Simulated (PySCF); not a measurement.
Gas-phase reaction: 2 SiCl + 6 F ⇌ SiCl2F2 + SiF4

Computed with PySCF and rigid-rotor harmonic-oscillator thermochemistry at 1 bar. † marks an energy on the PBE0/def2-TZVP geometry and frequencies. Open shells (unrestricted): SiCl (multiplicity 2), F (multiplicity 2); the rest are closed-shell singlets. Spin-orbit splitting is ignored; it lowers the true energy and changes the entropy of SiCl, F. B3LYP is the form with VWN-RPA correlation.

PBE0/def2-QZVP† gives ΔH°(298 K) = -3401 kJ.

**Question.** What do M06-2X/def2-TZVP†, ωB97X-V/def2-TZVP†, B3LYP/def2-TZVP† give?

**Answer.** M06-2X/def2-TZVP†: -3499 kJ; ωB97X-V/def2-TZVP†: -3470 kJ; B3LYP/def2-TZVP†: -3376 kJ. For scale, ΔH°(298 K) is -3401 kJ at this level, -3470 kJ at ωB97M-V/def2-TZVP†, and runs from -3992 to -2559 kJ over the 20 levels computed.
